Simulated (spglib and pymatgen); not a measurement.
Input:

```
CELL_PARAMETERS angstrom
     -2.01536     2.01536     5.13722
      2.01536    -2.01536     5.13722
      2.01536     2.01536    -5.13722
ATOMIC_POSITIONS crystal
  Y  0.00000 0.00000 0.00000
  Cu 0.75000 0.25000 0.50000
  Cu 0.25000 0.75000 0.50000
  Ge 0.61934 0.61934 0.00000
  Ge 0.38066 0.38066 0.00000
```

What is the symmetry of this crystal? Give space group, standard cell and sites.

Tetragonal, point group 4/mmm, Pearson symbol tI10; the primitive cell holds 5 atoms. Sites, in one of the equivalent choices of origin:

Space group I4/mmm (No. 139); a = 4.0307 Å, b = 4.0307 Å, c = 10.2744 Å, α = 90.00°, β = 90.00°, γ = 90.00°

```tsv
atom	site	symmetry	x	y	z
Y	2a	4/mmm	0.0000	0.0000	0.0000
Cu	4d	-4m2	0.0000	0.5000	0.2500
Ge	4e	4mm	0.0000	0.0000	0.3807
```

Structure: Materials Project mp-4520, relaxed with DFT. By spglib and pymatgen, symprec 0.01 Å.
